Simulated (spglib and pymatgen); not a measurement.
Data:

```xyz
9
Lattice="0.0000 5.2188 5.2188 5.2188 0.0000 5.2188 5.2188 5.2188 0.0000" Properties=species:S:1:pos:R:3 pbc="T T T"
K      2.6094     2.6094     2.6094
K      7.8282     7.8282     7.8282
Re     0.0000     0.0000     0.0000
Br     5.2188     2.5228     5.2188
Br     5.2188     7.9148     5.2188
Br     7.9148     5.2188     5.2188
Br     2.5228     5.2188     5.2188
Br     5.2188     5.2188     2.5228
Br     5.2188     5.2188     7.9148
```

Find the space group, the conventional cell and the occupied Wyckoff positions.

Cubic, point group m-3m, Pearson symbol cF36; the primitive cell holds 9 atoms. Sites, in one of the equivalent choices of origin:

Space group Fm-3m (No. 225); a = 10.4376 Å, b = 10.4376 Å, c = 10.4376 Å, α = 90.00°, β = 90.00°, γ = 90.00°

| atom | site | symmetry | x | y | z |
|---|---|---|---|---|---|
| K | 8c | -43m | 0.2500 | 0.2500 | 0.2500 |
| Re | 4a | m-3m | 0.0000 | 0.0000 | 0.0000 |
| Br | 24e | 4m.m | 0.0000 | 0.0000 | 0.2417 |

Coordinates from mp-23021 of the Materials Project (computed, not measured). Worked out with spglib and pymatgen to 0.01 Å.
